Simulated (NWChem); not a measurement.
C[S][Au]<-[C-]#[O+] (C2H3AuOS), optimised at PBE0/def2-SVP with NWChem:

| Quantity | Result |
|---|---|
| highest occupied level (eV) | -6.12 |
| orbital gap (eV) | 3.92 |
| dipole (D) | 2.93 |

All stand in one matching conformer (torsions within 35°), which need not be the lowest. One or both are not confirmed as a minimum by frequencies. def2 effective core potentials on Ag, Au; no spin-orbit coupling.

One Au atom is replaced by Ag, giving C[S][Ag]<-[C-]#[O+] (C$_{2}$H$_{3}$AgOS), optimised at the same level. How do these values move?


| quantity | new value | change |
|---|---|---|
| highest occupied level (eV) | -5.66 | +0.46 |
| orbital gap (eV) | 3.27 | -0.65 |
| dipole (D) | 4.38 | +1.45 |
